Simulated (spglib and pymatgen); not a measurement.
Space group I4₁/acd, origin choice 1 (No. 142); a = b = 7.4100 Å, c = 15.2070 Å, α = β = γ = 90.00°

```json
[
 {"atom": "Yb", "site": "8b", "symmetry": "2.22", "x": "0.0000", "y": "0.0000", "z": "0.2500"},
 {"atom": "B", "site": "32g", "symmetry": "1", "x": "0.1678", "y": "0.1373", "z": "0.0813"},
 {"atom": "Ru", "site": "32g", "symmetry": "1", "x": "0.1161", "y": "0.3478", "z": "0.1887"}
]
```

**Question.** Do the factor-group analysis of the Γ-point phonons.

**Answer.** Point group 4/mmm, 36 atoms in the primitive cell, 108 modes. Γ = 6A1g + 7A2g + 7B1g + 6B2g + 14Eg + 6A1u + 7A2u + 7B1u + 6B2u + 14Eu. Acoustic: A2u + Eu. IR active: 6A2u + 13Eu. Raman active: 6A1g + 7B1g + 6B2g + 14Eg. Silent: 7A2g + 6A1u + 7B1u + 6B2u. (Labels as in phonopy's character tables, standard setting.)

The structure is the DFT-relaxed one (GGA, GGA+U or r2SCAN) of Materials Project entry mp-1200533. Analysis: spglib and pymatgen, 0.01 Å.
